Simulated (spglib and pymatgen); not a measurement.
# AlPt$_{2}$: a form to analyse

```yaml
crystal:
  lattice:
    - [16.37030, 0.00000, 0.00000]
    - [0.00000, 3.92457, 0.00000]
    - [0.00000, 0.00000, 5.46448]
  atoms:
    - { symbol: Al, position: [0.75000, 0.00000, 0.20760] }
    - { symbol: Al, position: [0.25000, 0.00000, 0.79240] }
    - { symbol: Al, position: [0.59110, 0.00000, 0.69080] }
    - { symbol: Al, position: [0.40890, 0.00000, 0.30920] }
    - { symbol: Al, position: [0.90890, 0.00000, 0.69080] }
    - { symbol: Al, position: [0.09110, 0.00000, 0.30920] }
    - { symbol: Al, position: [0.50000, 0.50000, 0.00000] }
    - { symbol: Al, position: [0.00000, 0.50000, 0.00000] }
    - { symbol: Pt, position: [0.34370, 0.50000, 0.05110] }
    - { symbol: Pt, position: [0.65630, 0.50000, 0.94890] }
    - { symbol: Pt, position: [0.15630, 0.50000, 0.05110] }
    - { symbol: Pt, position: [0.84370, 0.50000, 0.94890] }
    - { symbol: Pt, position: [0.16760, 0.50000, 0.55500] }
    - { symbol: Pt, position: [0.83240, 0.50000, 0.44500] }
    - { symbol: Pt, position: [0.33240, 0.50000, 0.55500] }
    - { symbol: Pt, position: [0.66760, 0.50000, 0.44500] }
    - { symbol: Pt, position: [0.25000, 0.00000, 0.27090] }
    - { symbol: Pt, position: [0.75000, 0.00000, 0.72910] }
    - { symbol: Pt, position: [0.50000, 0.50000, 0.50000] }
    - { symbol: Pt, position: [0.00000, 0.50000, 0.50000] }
    - { symbol: Pt, position: [0.56910, 0.00000, 0.20260] }
    - { symbol: Pt, position: [0.43090, 0.00000, 0.79740] }
    - { symbol: Pt, position: [0.93090, 0.00000, 0.20260] }
    - { symbol: Pt, position: [0.06910, 0.00000, 0.79740] }
```

Problem. Convert this structure to an XYZ file.

Solution. 
```xyz
24
Lattice="16.3703 0.0000 0.0000 0.0000 3.9246 0.0000 0.0000 0.0000 5.4645" Properties=species:S:1:pos:R:3 pbc="T T T"
Al    12.2777     0.0000     1.1344
Al     4.0926     0.0000     4.3301
Al     9.6765     0.0000     3.7749
Al     6.6938     0.0000     1.6896
Al    14.8790     0.0000     3.7749
Al     1.4913     0.0000     1.6896
Al     8.1851     1.9623     0.0000
Al     0.0000     1.9623     0.0000
Pt     5.6265     1.9623     0.2792
Pt    10.7438     1.9623     5.1852
Pt     2.5587     1.9623     0.2792
Pt    13.8116     1.9623     5.1852
Pt     2.7437     1.9623     3.0328
Pt    13.6266     1.9623     2.4317
Pt     5.4415     1.9623     3.0328
Pt    10.9288     1.9623     2.4317
Pt     4.0926     0.0000     1.4803
Pt    12.2777     0.0000     3.9842
Pt     8.1851     1.9623     2.7322
Pt     0.0000     1.9623     2.7322
Pt     9.3163     0.0000     1.1071
Pt     7.0540     0.0000     4.3574
Pt    15.2391     0.0000     1.1071
Pt     1.1312     0.0000     4.3574
```

Coordinates from mp-16960 of the Materials Project (computed, not measured). By spglib and pymatgen, symprec 0.01 Å.
